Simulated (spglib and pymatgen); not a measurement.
Space group Pbam (No. 55); a = 6.034 Å, b = 11.667 Å, c = 3.655 Å, α = β = γ = 90.00°

```
atom  site  symmetry       x       y       z
----  ----  --------  ------  ------  ------
Sm      4h       ..m  0.3753  0.1506  0.5000
Re      4h       ..m  0.3696  0.4138  0.5000
B       4g       ..m  0.1129  0.0464  0.0000
B       4g       ..m  0.1396  0.4680  0.0000
B       4g       ..m  0.0242  0.1903  0.0000
B       4g       ..m  0.2168  0.3163  0.0000
```

### Question
Expand the sites to the full conventional cell.

### Answer
24 atoms, in fractional coordinates:

```
atom       x       y       z
----  ------  ------  ------
Sm    0.1247  0.6506  0.5000
Sm    0.3753  0.1506  0.5000
Sm    0.6247  0.8494  0.5000
Sm    0.8753  0.3494  0.5000
Re    0.1304  0.9138  0.5000
Re    0.3696  0.4138  0.5000
Re    0.6304  0.5862  0.5000
Re    0.8696  0.0862  0.5000
B     0.1129  0.0464  0.0000
B     0.3871  0.5464  0.0000
B     0.6129  0.4536  0.0000
B     0.8871  0.9536  0.0000
B     0.1396  0.4680  0.0000
B     0.3604  0.9680  0.0000
B     0.6396  0.0320  0.0000
B     0.8604  0.5320  0.0000
B     0.0242  0.1903  0.0000
B     0.4758  0.6903  0.0000
B     0.5242  0.3097  0.0000
B     0.9758  0.8097  0.0000
B     0.2168  0.3163  0.0000
B     0.2832  0.8163  0.0000
B     0.7168  0.1837  0.0000
B     0.7832  0.6837  0.0000
```

Structure: Materials Project mp-1208888, relaxed with DFT. (spglib and pymatgen; tolerance 0.01 Å.)
